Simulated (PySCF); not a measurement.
Gas-phase reaction: 2 H3SiNH2 + 5 NH ⇌ 5 NH3 + 2 SiN

Method: PySCF energies (xtb for GFN2) plus ideal-gas RRHO corrections (1 bar). † marks an energy on the PBE0/def2-TZVP geometry and frequencies; other levels use their own. 6-31G* has spherical d functions here. Open shells (unrestricted): NH (multiplicity 3), SiN (multiplicity 2); the rest are closed-shell singlets. GFN2 has no spin-polarisation term. B3LYP is the form with VWN-RPA correlation. H3SiNH2: computed as isolated molecules; such fragments, hydroxides, amides, oligomers or adducts are transient or little studied in the gas.

```tsv
level	ΔH°(298 K), kJ
B3LYP/6-31G*	?
BLYP/def2-TZVP†	-1012
GFN2-xTB	-1913
M06-2X/def2-TZVP†	-896
PBE0/def2-QZVP†	?
PBE0/def2-TZVP	-869
r2SCAN/def2-TZVP†	?
```

**Question.** Fill in the missing entries.

**Answer.** 
- B3LYP/6-31G*, ΔH°(298 K), kJ: -838
- PBE0/def2-QZVP†, ΔH°(298 K), kJ: -894
- r2SCAN/def2-TZVP†, ΔH°(298 K), kJ: -861
